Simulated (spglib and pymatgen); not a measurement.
# CaCd2 structure problem

Given:

```xyz
12
Lattice="6.0380 0.0000 0.0000 -3.0190 5.2291 0.0000 0.0000 0.0000 9.5229" Properties=species:S:1:pos:R:3 pbc="T T T"
Ca     0.0000     3.4860     0.5733
Ca     3.0190     1.7430     8.9497
Ca     3.0190     1.7430     5.3348
Ca     0.0000     3.4860     4.1882
Cd     0.0000     0.0000     0.0000
Cd     0.0000     0.0000     4.7615
Cd     1.5460     0.8926     2.3807
Cd     1.4730     4.3365     7.1422
Cd     0.0000     1.7852     7.1422
Cd     3.0190     3.4439     2.3807
Cd     4.4920     0.8926     2.3807
Cd    -1.4730     4.3365     7.1422
```

Q: Reduce this cell to its standard setting and name the space group.

A: Hexagonal, point group 6/mmm, Pearson symbol hP12; the primitive cell holds 12 atoms. Sites, in one of the equivalent choices of origin:

Space group P6₃/mmc (No. 194); a = b = 6.038 Å, c = 9.523 Å, α = β = 90.00°, γ = 120.00°

```
atom  site  symmetry       x       y       z
----  ----  --------  ------  ------  ------
Ca      4f       3m.  0.3333  0.6667  0.0602
Cd      2a      -3m.  0.0000  0.0000  0.0000
Cd      6h       mm2  0.3414  0.1707  0.2500
```

The structure is the DFT-relaxed one (GGA, GGA+U or r2SCAN) of Materials Project entry mp-1078. Worked out with spglib and pymatgen to 0.01 Å.
